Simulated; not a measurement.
DFT, PBE, plane waves, the program's default PAW files: ZrBrN, long cell, atoms displaced (from the phase in space group 59, mp-570157) (N6Br6Zr6), 18 atoms. Basis and mesh were picked for this test and aren't claimed converged.

- cell = 3.62, 4.12, 27.07 Å; 90, 90, 90°
- distance to the nearest atom = 2.06 to 2.82 Å
- task = single point
- k mesh = 4×4×1
- hamiltonian.xc = pbe
- kind of files = paw
- scf.occupations.method = fermi_dirac
- scf.occupations.width = 0.05 eV
- scf.initial_density.chi_scale = 0.1
- output.forces = true
- binding of workers (--pin) = off
- k-point pools (--kpoint-pools) = 1
- memory maximum (--max-ram) = 8GiB
- accuracy = medium (default)
- basis.precision = auto (default)
- basis.xc_grid = 2 (default)
- scf.eigensolver.kind = auto (default)
- scf.convergence.dr2_threshold = 4.03592e-07 (default)
- scf.lower_state_search = light (default)
- k-points after symmetry = 10
- bands at the start = 90
- electrons = 144
- plane waves at Γ = 7799
- cutoff (eV) = 420
- FFT grid = 25×30×192
- symmetry operations = 1

Settings of this run: scf.mixing.algorithm = auto, scf.mixing.preconditioner = kerker, scf.algorithm = auto; 4 threads.

```
iteration  dr2 (eV)    Hψ
---------  --------  ----
1            5.70e2  4167
2            2.82e1  2386
3            1.72e1  1407
4            6.46e0  1593
5            2.43e0  1254
6           2.67e-1  1341
7           3.04e-2  1256
8           1.34e-2  1385
9           1.93e-3  1236
10          8.12e-4  1236
11          6.40e-4  1012
12          4.94e-4  1059
13          3.05e-4   895
14          1.57e-4   981
15          1.15e-4   797
16          8.63e-5  1099
17          5.46e-5  1112
18          2.63e-5  1131
19          1.04e-5  1198
20          2.38e-6  1191
21          6.08e-7  1198
22          4.05e-7  2963
23          9.42e-8  2540
```

It converged after 23 SCF iterations (all cycles of the run, searches included).

Question: The cycle is slow. Which setting should be changed?

Answer: This is not unique; one that fits is scf.mixing.preconditioner = local_kerker (12 SCF iterations (all cycles of the run, searches included)), all else kept. The other changes of this size gave: scf.mixing.preconditioner = kerker_dos (16); scf.mixing.preconditioner = auto (default) (17); scf.mixing.preconditioner = ldos (17); scf.mixing.preconditioner = none (19); scf.mixing.preconditioner = resta (19); scf.mixing.algorithm = broyden (23). The first change moves the result by: energy under 0.001 meV/atom, forces (largest component) 0.12 meV/Å. Counts are of single runs.

Keys are those of the program.
